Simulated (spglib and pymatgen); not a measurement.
```
CELL_PARAMETERS angstrom
      7.20436     0.00000     0.00000
      0.00000     7.20436     0.00000
      0.00000     0.00000     3.87609
ATOMIC_POSITIONS crystal
  Er 0.50000 0.50000 0.00000
  Er 0.00000 0.00000 0.50000
  Fe 0.40777 0.85573 0.50000
  Fe 0.59223 0.14427 0.50000
  Fe 0.64427 0.90777 0.00000
  Fe 0.35573 0.09223 0.00000
  Fe 0.90777 0.64427 0.00000
  Fe 0.09223 0.35573 0.00000
  Fe 0.14427 0.59223 0.50000
  Fe 0.85573 0.40777 0.50000
  Ge 0.21497 0.78503 0.00000
  Ge 0.78503 0.21497 0.00000
  Ge 0.71497 0.71497 0.50000
  Ge 0.28503 0.28503 0.50000
```

Give the reciprocal lattice vectors (with 2π) and the volume of the Brillouin zone.

rows in 1/Å:
```
0.8721  0.0000  0.0000
0.0000  0.8721  0.0000
0.0000  0.0000  1.6210
```

Zone volume 1.233 Å⁻³.

How many irreducible k-points remain of a Γ-centred 5×5×9 mesh, with time reversal?

30 of 225.

The structure is the DFT-relaxed one (GGA, GGA+U or r2SCAN) of Materials Project entry mp-3501. Worked out with spglib and pymatgen to 0.01 Å.
